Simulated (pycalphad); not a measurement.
## Effect of Zn content in Mg-Zn-Cu

Computed with pycalphad from the COST 507 light-alloy database (1999), at 1 atm. The database dates from 1999; later assessments differ in places, in temperatures and in the compounds included. Amounts are mole fractions of atoms. Kinetics are ignored, which matters at the lower temperatures.

```json
[
 {"alloy": "Mg-0.9Zn-9.29Cu (at.%)", "liquidus (°C)": "558", "first solid": "hcp", "solidus (°C)": "440", "phases at 102 °C": "hcp 0.72, CUMG2 0.26, LAVES_C15 0.02"},
 {"alloy": "Mg-1.35Zn-9.29Cu (at.%)", "liquidus (°C)": "554", "first solid": "hcp", "solidus (°C)": "440", "phases at 102 °C": "hcp 0.72, CUMG2 0.25, LAVES_C15 0.04"},
 {"alloy": "Mg-1.8Zn-9.29Cu (at.%)", "liquidus (°C)": "551", "first solid": "hcp", "solidus (°C)": "440", "phases at 102 °C": "hcp 0.72, CUMG2 0.23, LAVES_C15 0.05"},
 {"alloy": "Mg-2.7Zn-9.29Cu (at.%)", "liquidus (°C)": "543", "first solid": "hcp", "solidus (°C)": "440", "phases at 102 °C": "hcp 0.72, CUMG2 0.21, LAVES_C15 0.07"},
 {"alloy": "Mg-5.4Zn-9.29Cu (at.%)", "liquidus (°C)": "520", "first solid": "hcp", "solidus (°C)": "440", "phases at 102 °C": "hcp 0.71, LAVES_C15 0.15, CUMG2 0.14"}
]
```

Database names, with the compositions (at.%) that they take in these runs: CUMG2: Mg 67 Cu 33; LAVES_C15: Zn 32-36 Mg 33 Cu 30-34.
